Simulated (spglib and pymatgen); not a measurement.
GdFeC2: one structure

GdFeC₂: orthorhombic, a = 3.6957 Å, b = 4.5525 Å, c = 5.9853 Å, α = 90.00°, β = 90.00°, γ = 90.00°.

Compute d for (-1 3 -2) and (-1 1 0) and their interplanar angle.

d(-1 3 -2) = 1.271 Å, d(-1 1 0) = 2.869 Å, angle between normals 37.4°; both lie in the zone [111].

Give the spacings of the planes (321) and (-1 2 1) and the angle between them.

d(321) = 1.066 Å, d(-1 2 1) = 1.844 Å, angle between normals 89.9°; both lie in the zone [0 -1 2].

Compute d for (-1 0 2) and (320) and their interplanar angle.

d(-1 0 2) = 2.326 Å, d(320) = 1.083 Å, angle between normals 123.6°; both lie in the zone [-2 3 -1].

Structure: Materials Project mp-1018176, relaxed with DFT. (spglib and pymatgen; tolerance 0.01 Å.)
